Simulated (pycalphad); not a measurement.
An equivalent pycalphad script:

```python
from pycalphad import Database, equilibrium, calculate, variables as v
import numpy as np
db = Database('COST507.tdb')
comps = ['MG', 'LI', 'VA']
phases = ['BCC_A2', 'HCP_A3', 'LIQUID']
eq = equilibrium(db, comps, phases, {v.X('LI'): 0.1303, v.T: np.arange(1150, 349, -20), v.P: 101325, v.N: 1}, output=['HM', 'SM'])
```

CALPHAD calculation (pycalphad, COST 507 light-alloy database (1999)), 1 atm. The database dates from 1999; later assessments differ in places, in temperatures and in the compounds included. Phase fractions are per mole of atoms. Kinetics are ignored, which matters at the lower temperatures.

Results at three of the temperatures:

```
T = 830.00 K, P = 101325 Pa, N = 1 mol of atoms
G = -38573 J/mol, H = 13994 J/mol, S = 63.33 J/(mol K)  (SER reference)
chemical potentials (J/mol): Mg -36600, Li -51742
phase             fraction      x(Mg)      x(Li)
HCP_A3              1.0000     0.8697     0.1303
```

```
T = 630.00 K, P = 101325 Pa, N = 1 mol of atoms
G = -26693 J/mol, H = 8075 J/mol, S = 55.19 J/(mol K)  (SER reference)
chemical potentials (J/mol): Mg -25018, Li -37872
phase             fraction      x(Mg)      x(Li)
HCP_A3              1.0000     0.8697     0.1303
```

```
T = 570.00 K, P = 101325 Pa, N = 1 mol of atoms
G = -23466 J/mol, H = 6373 J/mol, S = 52.35 J/(mol K)  (SER reference)
chemical potentials (J/mol): Mg -21880, Li -34051
phase             fraction      x(Mg)      x(Li)
HCP_A3              1.0000     0.8697     0.1303
```

Changes of the phase set, refined by bisection:

| T (K) | phases above | phases below |
|---|---|---|
| 894.1 | LIQUID | HCP_A3 + LIQUID |
| 882.2 | HCP_A3 + LIQUID | HCP_A3 |

HCP_A3 is hcp.
